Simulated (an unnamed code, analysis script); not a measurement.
# Energy of a turned moment in NaFeAs

Wanted: the stiffness of the order of NaFeAs against turning one moment and its images, from self-consistent constrained states.

Main program and level: unnamed code; PBEsol, PAW set soft_1 (files made for PBE).

**1. Starting point**

It takes space group P4/nmm (No. 129, tetragonal). The conventional cell has a = 3.877 Å, b = 3.877 Å, c = 7.322 Å, α = 90.00°, β = 90.00°, γ = 90.00°. Nearest to Na lie 5 As at 2.94 to 3.14 Å and 4 Fe at 3.26 Å. Nearest to Fe lie 4 As at 2.49 Å and 4 Fe at 2.74 Å and 4 Na at 3.26 Å. As has 4 Fe at 2.49 Å and 5 Na at 2.94 to 3.14 Å nearest. Farther neighbours are not listed.

The cell comes from the Materials Project, a database of computed structures, and the real compound, where it exists, may take another one.

The cell of this run holds 6 atoms, 2 of them with a starting moment; values «a cell» refer to the cell of the run in question.

**2. Collinear start 1: ferro ++**

The order that a run ends on hangs on its start, so several orders are typed and the lowest is carried on.

input.yaml

```yaml
crystal:
  lattice:
    - [3.87676772, 0.0, 0.0]
    - [0.0, 3.87676772, 0.0]
    - [0.0, 0.0, 7.32216623]
  atoms:
    - { symbol: Na, position: [0.0, 0.5, 0.3571843] }
    - { symbol: Na, position: [0.5, 0.0, 0.6428157] }
    - { symbol: Fe, position: [0.0, 0.0, 0.0], spin: 2.8 }
    - { symbol: Fe, position: [0.5, 0.5, 0.0], spin: 2.8 }
    - { symbol: As, position: [0.5, 0.0, 0.21371917] }
    - { symbol: As, position: [0.0, 0.5, 0.78628083] }
magnetization:
  spin_polarized: true
kpoints:
  mp_grid: { grid: [6, 6, 4] }
hamiltonian:
  xc: pbesol
  pseudopotentials: { kind: paw, paw: { folder: soft_1 }, xc_functional: pbe }
scf:
  occupations: { method: fermi_dirac, width: 0.05 }
  max_iter: 120
  convergence: { dr2_threshold: 1.0e-08 }
  lower_state_search: "off"
output:
  write_density: true
  write_potential: true
  elf: true
  volumetric_format: npy
```

Launch:

```console
$ dft run input.yaml --threads 4 --pin off --max-ram 8192MiB --backend cpu --events-out ev --progress --plain --runs-dir out
```

Numbers of over 12 decimals in the logs are rounded to 6 here.

What it wrote:

```text
Engine: dft, aarch64-unknown-linux-gnu
Pseudopotentials: kind: paw
Pseudopotential: Na, paw, valence charge 9, recommended cutoff 420 eV (normal), soft_1/Na.paw
Pseudopotential: Fe, paw, valence charge 16, recommended cutoff 420 eV (normal), soft_1/Fe.paw
Pseudopotential: As, paw, valence charge 15, recommended cutoff 420 eV (normal), soft_1/As.paw
Functional definition: PBEsol
  exchange = pbesol_x
  correlation = pbesol_c
Crystal: 6 atoms, lattice volume = 110.047 Å³
Basis set: ecut = 420 eV, 2153 PW (Γ)
Bands: 52, of which v1, the nominal top of the filled ones, is band 40 counted from 1 (39 counted from 0)
Symmetry: 16 space group operations
Space group: P4/nmm (ITA 129), of the structure as read, at distance tolerance 4.8e-5 Å
Magnetic group: BNS 129.411 (UNI 1071), of the structure as read, at distance tolerance 4.8e-5 Å
k-points: 30 of 144
Non-local potential: Na, projectors of the file, l = 0: 3, l = 1: 2, l = 2: 1
Non-local potential: Fe, projectors of the file, l = 0: 3, l = 1: 2, l = 2: 3, l = 3: 1
Non-local potential: As, projectors of the file, l = 0: 2, l = 1: 2, l = 2: 3, l = 3: 1
PAW form: soft (Blöchl's): semilocal exchange-correlation on the pseudo side does not see the compensation charge
PAW frozen core: Na, regenerated for the run's functional, and the local potential with it (the file was generated under x = pbe(κ = 0.804, μ = 0.219515), c = pbe(β = 0.066725))
PAW frozen core: Fe, regenerated for the run's functional, and the local potential with it (the file was generated under x = pbe(κ = 0.804, μ = 0.219515), c = pbe(β = 0.066725))
PAW frozen core: As, regenerated for the run's functional, and the local potential with it (the file was generated under x = pbe(κ = 0.804, μ = 0.219515), c = pbe(β = 0.066725))
PAW one-centre angular grid: Na, 110 points (default); XC on 64 Gauss nodes
PAW one-centre angular grid: Fe, 590 points (default); XC on 64 Gauss nodes
PAW one-centre angular grid: As, 590 points (default); XC on 64 Gauss nodes
Initial density: superposition of atomic densities (chi_scale 0.1, normalization cell, long waves kept (reshape's long-wave potential 0.17 eV rms))
Starting moments: Σ|m| = 5.6 μB on 2 of 6 sites
Initial wavefunctions: pseudopotential atomic-orbital guess
Functional: x = pbesol(κ = 0.804, μ = 0.123457), c = pbesol(β = 0.046)
SCF iter   1: F=—  HF=-21479.129189 eV  |F-HF|=—  |Δ(HF+E_count)|=         —  Δρ=1.09e-1 (↑3.12e-2 ↓1.09e-1)  dr2=2.63e1  dr2_m=2.57e0  M=3.025 μB ∫|m|=3.706 μB  β_m=0.30  ethr=3.10e-3  ⟨swp⟩=6.0  Hψ=10547  notcnv=0  defer=3
preconditioner: auto → Kerker (q_TF=auto, 2.587 Å⁻¹)  [metal: Δε(μ)=0.014 eV  Ē_g=7.922 eV  σ=0.050 eV  W_gap=0.07  n_scr=38 (ndim 8)  ℏωp=18.7 eV  f_vac=0.009  D(μ)=7.49/eV (n_scr^D=76)]
spin=Collinear: Kerker preconditioning applied to the charge; magnetization (m = ρ↑ − ρ↓) channel mixes plain (no charge-response kernel on spin).
SCF iter   2: F=—  HF=-21477.707875 eV  |F-HF|=—  |Δ(HF+E_count)|=    1.42e0  Δρ=4.53e-2 (↑4.53e-2 ↓3.44e-2)  dr2=4.59e0  dr2_m=1.21e-1  M=4.604 μB ∫|m|=4.911 μB  β_m=1.00  ethr=3.10e-3  ⟨swp⟩=3.0  Hψ=6761  notcnv=0  defer=239
SCF iter   3: F=—  HF=-21477.137573 eV  |F-HF|=—  |Δ(HF+E_count)|=   5.70e-1  Δρ=1.51e-2 (↑1.47e-2 ↓1.51e-2)  dr2=1.12e0  dr2_m=5.26e-3  M=4.385 μB ∫|m|=4.827 μB  β_m=0.30  ethr=3.10e-3  ⟨swp⟩=2.6  Hψ=5459  notcnv=0  defer=218
SCF iter   4: F=—  HF=-21476.825812 eV  |F-HF|=—  |Δ(HF+E_count)|=   3.12e-1  Δρ=1.04e-2 (↑1.04e-2 ↓4.97e-3)  dr2=2.42e-1  dr2_m=1.18e-2  M=4.518 μB ∫|m|=4.925 μB  β_m=1.00  ethr=1.40e-3  ⟨swp⟩=3.2  Hψ=5364  notcnv=0  defer=218
SCF iter   5: F=—  HF=-21476.786618 eV  |F-HF|=—  |Δ(HF+E_count)|=   3.92e-2  Δρ=7.38e-3 (↑2.94e-3 ↓7.38e-3)  dr2=9.56e-2  dr2_m=8.95e-3  M=4.624 μB ∫|m|=5.038 μB  β_m=1.00  ethr=3.02e-4  ⟨swp⟩=2.6  Hψ=4156  notcnv=0  defer=218
SCF iter   6: F=—  HF=-21476.779747 eV  |F-HF|=—  |Δ(HF+E_count)|=   6.87e-3  Δρ=1.19e-3 (↑1.08e-3 ↓1.19e-3)  dr2=6.79e-3  dr2_m=1.28e-4  M=4.606 μB ∫|m|=5.035 μB  β_m=0.30  ethr=1.19e-4  ⟨swp⟩=2.0  Hψ=5869  notcnv=0  defer=230
SCF iter   7: F=—  HF=-21476.784887 eV  |F-HF|=—  |Δ(HF+E_count)|=   5.14e-3  Δρ=1.94e-3 (↑1.13e-3 ↓1.94e-3)  dr2=1.27e-2  dr2_m=3.09e-4  M=4.586 μB ∫|m|=5.019 μB  β_m=0.30  ethr=8.48e-6  ⟨swp⟩=2.0  Hψ=4680  notcnv=0  defer=230
Mixer restart at iter 7: flushing history
spin-set hold released at iteration 7 (site moments contracting): the magnetisation degrees of freedom join the quasi-Newton model from the next iteration; the mixer history was flushed
SCF iter   8: F=—  HF=-21476.787692 eV  |F-HF|=—  |Δ(HF+E_count)|=   2.81e-3  Δρ=6.22e-4 (↑4.77e-4 ↓6.22e-4)  dr2=2.55e-3  dr2_m=5.66e-5  M=4.597 μB ∫|m|=5.031 μB  β_m=0.43  ethr=8.48e-6  ⟨swp⟩=2.0  Hψ=3667  notcnv=0  defer=230
SCF iter   9: F=—  HF=-21476.790574 eV  |F-HF|=—  |Δ(HF+E_count)|=   2.88e-3  Δρ=1.18e-3 (↑8.87e-4 ↓1.18e-3)  dr2=6.96e-3  dr2_m=6.13e-5  M=4.588 μB ∫|m|=5.026 μB  β_m=0.45  ethr=3.19e-6  ⟨swp⟩=2.4  Hψ=4496  notcnv=0  defer=230
SCF iter  10: F=—  HF=-21476.791007 eV  |F-HF|=—  |Δ(HF+E_count)|=   4.33e-4  Δρ=2.49e-4 (↑2.49e-4 ↓2.32e-4)  dr2=8.55e-4  dr2_m=1.44e-5  M=4.595 μB ∫|m|=5.036 μB  β_m=0.71  ethr=3.19e-6  ⟨swp⟩=2.0  Hψ=3572  notcnv=0  defer=230
SCF iter  11: F=—  HF=-21476.791001 eV  |F-HF|=—  |Δ(HF+E_count)|=   6.36e-6  Δρ=1.01e-4 (↑8.40e-5 ↓1.01e-4)  dr2=1.78e-4  dr2_m=1.78e-6  M=4.597 μB ∫|m|=5.040 μB  β_m=0.81  ethr=1.07e-6  ⟨swp⟩=1.5  Hψ=2951  notcnv=0  defer=230
SCF iter  12: F=—  HF=-21476.790988 eV  |F-HF|=—  |Δ(HF+E_count)|=   1.26e-5  Δρ=4.87e-5 (↑3.88e-5 ↓4.87e-5)  dr2=1.64e-5  dr2_m=8.18e-7  M=4.599 μB ∫|m|=5.043 μB  β_m=0.77  ethr=2.22e-7  ⟨swp⟩=2.3  Hψ=4436  notcnv=0  defer=230
SCF iter  13: F=—  HF=-21476.790986 eV  |F-HF|=—  |Δ(HF+E_count)|=   2.61e-6  Δρ=6.83e-5 (↑6.83e-5 ↓4.55e-5)  dr2=1.90e-5  dr2_m=4.38e-7  M=4.599 μB ∫|m|=5.044 μB  β_m=0.88  ethr=2.06e-8  ⟨swp⟩=2.0  Hψ=4688  notcnv=0  defer=230
SCF iter  14: F=—  HF=-21476.790983 eV  |F-HF|=—  |Δ(HF+E_count)|=   2.25e-6  Δρ=4.15e-5 (↑4.15e-5 ↓1.36e-5)  dr2=3.20e-6  dr2_m=3.20e-7  M=4.601 μB ∫|m|=5.045 μB  β_m=0.94  ethr=2.06e-8  ⟨swp⟩=1.8  Hψ=3717  notcnv=0  defer=230
SCF iter  15: F=—  HF=-21476.790985 eV  |F-HF|=—  |Δ(HF+E_count)|=   1.96e-6  Δρ=5.23e-5 (↑1.47e-5 ↓5.23e-5)  dr2=6.22e-6  dr2_m=4.01e-7  M=4.603 μB ∫|m|=5.047 μB  β_m=0.97  ethr=4.00e-9  ⟨swp⟩=2.2  Hψ=4967  notcnv=0  defer=230
SCF iter  16: F=—  HF=-21476.790985 eV  |F-HF|=—  |Δ(HF+E_count)|=   3.84e-7  Δρ=1.20e-5 (↑5.53e-6 ↓1.20e-5)  dr2=3.83e-7  dr2_m=1.40e-8  M=4.603 μB ∫|m|=5.047 μB  β_m=0.78  ethr=4.00e-9  ⟨swp⟩=1.8  Hψ=3101  notcnv=0  defer=230
SCF iter  17: F=—  HF=-21476.790985 eV  |F-HF|=—  |Δ(HF+E_count)|=   8.02e-8  Δρ=5.46e-6 (↑1.90e-6 ↓5.46e-6)  dr2=2.74e-8  dr2_m=1.21e-8  M=4.603 μB ∫|m|=5.047 μB  β_m=0.84  ethr=4.79e-10  ⟨swp⟩=2.4  Hψ=4253  notcnv=0  defer=230
SCF iter  18: F=-21476.790985 eV  HF=-21476.790985 eV  |F-HF|=4.83e-9  |Δ(HF+E_count)|=   4.46e-9  Δρ=1.82e-6 (↑4.58e-7 ↓1.82e-6)  dr2=6.61e-9  dr2_m=7.02e-10  M=4.603 μB ∫|m|=5.047 μB  ethr=1.25e-11  ⟨swp⟩=8.8  Hψ=9921  notcnv=0
SCF 1 converged in 18 iterations: F = -21476.790985 eV  dr2 = 6.61e-9
  greatest PAW one-centre occupation: 1.001 electrons in one spin orbital (limit 2), on the Fe atom at site 3 (counted from 0), in its partial waves of l = 1
SCF converged after 18 iterations
Magnetization: 4.6029 μB (42.3014 up, 37.6986 down)
Absolute magnetization: 5.0478 μB (∫|ρ↑−ρ↓|, with the PAW one-centre terms)
Spin contamination: 0.1707 ħ² per cell (⟨S²⟩ above its minimum at these occupations)
Per-site moments (μB) at R_I (Å): [(0.00759722, 1.210964), (0.00759722, 1.210964), (2.293965, 1.027630), (2.293965, 1.027630), (-0.057576, 1.027630), (-0.057576, 1.027630)]
Free energy (F): -21476.790985 eV
Harris-Foulkes:  -21476.790985 eV  (|F-HF|=4.83e-9)
Internal energy: -21476.759633 eV  (E = F + TS)
E sigma→0 (E₀):  -21476.775309 eV
Entropy (-TS):   -0.031352 eV (-5.225 meV/atom)
Fermi energy:    9.073000 eV
--- Per-component energies (eV) ---
  E_band       = -1557.044951
  E_kinetic    = 1079.737302
  E_local      = -14364.306664  (includes V_loc(G=0)·N_el)
  E_nonlocal   = 361.691180
  E_hartree    = 6481.405784
  E_xc         = -430.717490
  E_vxc        = -522.763979  (∫ρ·V_xc dr)
  E_paw        = -7213.397811  (= ΣΔE_a)
  E_vpaw       = -1074.220792  (= ΣTr[D̂ρ^β])
  E_aug_tail   = -0.001869  (compensation charges beyond the density's cutoff)
  E_ewald      = -7393.570718
  E_core_change = 2.400652  (= ΣΔE_core)
  E_smearing   = -0.031352  (= −TS)
  E_closure    = -0.000000  (closes the sum)
  Σ components = -21476.790985   (vs F -21476.790985, Δ=0.00e0)
--- Band table (eV; the first three rows and the last of 60) ---
  k-point 0 ↑: bands = [... 36 lower, 7.2292, 7.4961, 8.3254, 8.3254, 8.4479, 9.1385, 10.3455, 10.7671, ... 8 higher]
  k-point 1 ↑: bands = [... 36 lower, 7.2333, 7.4961, 8.3178, 8.3484, 8.3484, 8.4479, 10.6624, 10.6624, ... 8 higher]
  k-point 2 ↑: bands = [... 36 lower, 7.4804, 7.4961, 7.5042, 8.3728, 8.3728, 8.4479, 10.5625, 10.5625, ... 8 higher]
  k-point 29 ↓: bands = [... 36 lower, 8.0324, 8.0324, 9.4657, 9.4657, 9.7416, 9.7416, 10.6937, 10.6937, ... 8 higher]
```

Wall time 7.4 s (4 threads of Arm Neoverse V2, shared host); peak memory 0.58 GiB; 28 s of CPU time.

It ends ferromagnetic, with 2.29 μB on the largest site.

**3. Collinear start 2: antiferro +-**

The density is converged from the given moments; the state reached depends on that start.

input.yaml, the sections that differ from step 2:

```yaml
crystal:
  lattice:
    - [3.87676772, 0.0, 0.0]
    - [0.0, 3.87676772, 0.0]
    - [0.0, 0.0, 7.32216623]
  atoms:
    - { symbol: Na, position: [0.0, 0.5, 0.3571843] }
    - { symbol: Na, position: [0.5, 0.0, 0.6428157] }
    - { symbol: Fe, position: [0.0, 0.0, 0.0], spin: 2.8 }
    - { symbol: Fe, position: [0.5, 0.5, 0.0], spin: -2.8 }
    - { symbol: As, position: [0.5, 0.0, 0.21371917] }
    - { symbol: As, position: [0.0, 0.5, 0.78628083] }
# magnetization, kpoints, hamiltonian, scf: as in step 2
# output: removed
```

What it wrote:

```text
[...]
Crystal: 6 atoms, lattice volume = 110.047 Å³
Basis set: ecut = 420 eV, 2153 PW (Γ)
Bands: 52, of which v1, the nominal top of the filled ones, is band 40 counted from 1 (39 counted from 0)
Symmetry: 8 space group operations
[...]
k-points: 30 of 144 (time reversal used)
[...]
Starting moments: Σ|m| = 5.6 μB on 2 of 6 sites
[...]
Per-site moments (μB) at R_I (Å): [(-8.275294805694737e-8, 1.210964), (-8.275294840604877e-8, 1.210964), (2.210507, 1.027630), (-2.210492, 1.027630), (-2.293662054703823e-7, 1.027630), (-2.2936620516140625e-7, 1.027630)]
Free energy (F): -21476.870929 eV
[...]
Internal energy: -21476.829126 eV  (E = F + TS)
E sigma→0 (E₀):  -21476.850028 eV
Entropy (-TS):   -0.041803 eV (-6.967 meV/atom)
Fermi energy:    9.274202 eV
[...]
[key lines of the parts left out:]
SCF converged after 24 iterations
Magnetization: 0.0000 μB (40.0000 up, 40.0000 down)
```

It took 13 s on 4 threads; peak memory 0.55 GiB; 52 s of CPU time.

It ends antiferromagnetic, with 2.21 μB on the largest site.

For the largest spin moment in the atom's sphere, step 2 gave 2.29 μB; this run, with antiferromagnetic and initial order antiferro +-, gives 2.21 μB (-4 %).

**4. The collinear states**

| typed order | atoms | final state | energy (meV/atom) | largest moment (μB) |
| --- | --- | --- | --- | --- |
| ferro ++ | 6 | ferromagnetic | 13.32 | 2.29 |
| antiferro +- | 6 | antiferromagnetic | 0.00 | 2.21 |

The session goes on from the lowest state with moments found, typed antiferro +-.

Spin moment in the atom's sphere by atom:

| atom | spin moment in the atom's sphere (μB) |
| --- | --- |
| Na1 | 0.00 |
| Na2 | 0.00 |
| Fe3 | 2.21 |
| Fe4 | -2.21 |
| As5 | 0.00 |
| As6 | 0.00 |

Tables count atoms from 1; parts of the log count from 0.

**5. The same state on a denser mesh**

Levels at the Fermi energy are partly filled, so moments and energy differences can hang on the k-mesh, and the state is solved again on a denser one.

input.yaml, the sections that differ from step 3:

```yaml
crystal:
  lattice:
    - [3.87676772, 0.0, 0.0]
    - [0.0, 3.87676772, 0.0]
    - [0.0, 0.0, 7.32216623]
  atoms:
    - { symbol: Na, position: [0.0, 0.5, 0.3571843] }
    - { symbol: Na, position: [0.5, 0.0, 0.6428157] }
    - { symbol: Fe, position: [0.0, 0.0, 0.0], spin: 2.21 }
    - { symbol: Fe, position: [0.5, 0.5, 0.0], spin: -2.21 }
    - { symbol: As, position: [0.5, 0.0, 0.21371917] }
    - { symbol: As, position: [0.0, 0.5, 0.78628083] }
kpoints:
  mp_grid: { grid: [10, 10, 6] }
basis:
  ecutwfc: 420.0
checkpoint:
  read: start
  write: ck
  compress: false
  write_wavefunctions: false
  write_every: 100000
# magnetization, hamiltonian, scf: as in step 3
```

What it wrote:

```text
[...]
Per-site moments (μB) at R_I (Å): [(-4.86865414592958e-8, 1.210964), (-4.86865409546399e-8, 1.210964), (2.207999, 1.027630), (-2.207999, 1.027630), (6.396812416032716e-8, 1.027630), (6.396812446192755e-8, 1.027630)]
Free energy (F): -21476.875328 eV
[...]
Internal energy: -21476.835604 eV  (E = F + TS)
E sigma→0 (E₀):  -21476.855466 eV
Entropy (-TS):   -0.039725 eV (-6.621 meV/atom)
Fermi energy:    9.274118 eV
[...]
[key lines of the parts left out:]
SCF converged after 9 iterations
Magnetization: -0.0000 μB (40.0000 up, 40.0000 down)
```

It took 19 s on 4 threads; peak memory 0.84 GiB; 73 s of CPU time.

Spin moment in the atom's sphere by atom:

| atom | spin moment in the atom's sphere (μB) |
| --- | --- |
| Na1 | 0.00 |
| Na2 | 0.00 |
| Fe3 | 2.21 |
| Fe4 | -2.21 |
| As5 | 0.00 |
| As6 | 0.00 |

The run ends antiferromagnetic, with a net moment of 0 μB a cell.

(Part 1 of 2 ends here.)

[Logs and program files are shortened in this print: banners, set-up blocks, solver, clock and traceback lines can be left out without a mark of their own.]

[Logs are printed without paths, hosts, clocks, repeated set-up lines and the standing remarks that a program may print on its own settings, such as how far it seeks lower states.]

[Hosts, paths, dates, database ids (printed as entryN), source tags and the programs' standing remarks are cut or masked in the printed files.]
